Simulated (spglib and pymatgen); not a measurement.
Space group Pm-3m (No. 221); a = b = c = 4.4273 Å, α = β = γ = 90.00°

| atom | site | symmetry | x | y | z |
|---|---|---|---|---|---|
| Li | 1a | m-3m | 0.0000 | 0.0000 | 0.0000 |
| Hg | 3c | 4/mm.m | 0.0000 | 0.5000 | 0.5000 |

In a 2×2×2 supercell of the conventional cell, repeated periodically, the Hg atom at (0.0000, 0.5000, 0.5000) of the first cell is removed; no atom relaxes.

Task: Give the symmetry of the changed crystal and its independent sites.

Result: Tetragonal, point group 4/mmm (order 16, from 48), Pearson symbol tP31. Sites in one of the equivalent settings:

Space group P4/mmm (No. 123); a = 8.855 Å, b = 8.855 Å, c = 8.855 Å, α = 90.00°, β = 90.00°, γ = 90.00°

```tsv
atom	site	symmetry	x	y	z
Li	4j	m.2m	0.2500	0.2500	0.0000
Li	4k	m.2m	0.2500	0.2500	0.5000
Hg	2f	mmm.	0.0000	0.5000	0.0000
Hg	1c	4/mmm	0.5000	0.5000	0.0000
Hg	1b	4/mmm	0.0000	0.0000	0.5000
Hg	2e	mmm.	0.0000	0.5000	0.5000
Hg	1d	4/mmm	0.5000	0.5000	0.5000
Hg	8s	.m.	0.0000	0.2500	0.2500
Hg	8t	.m.	0.2500	0.5000	0.2500
```

Structure: Materials Project mp-976599, relaxed with DFT. Analysis: spglib and pymatgen, 0.01 Å.
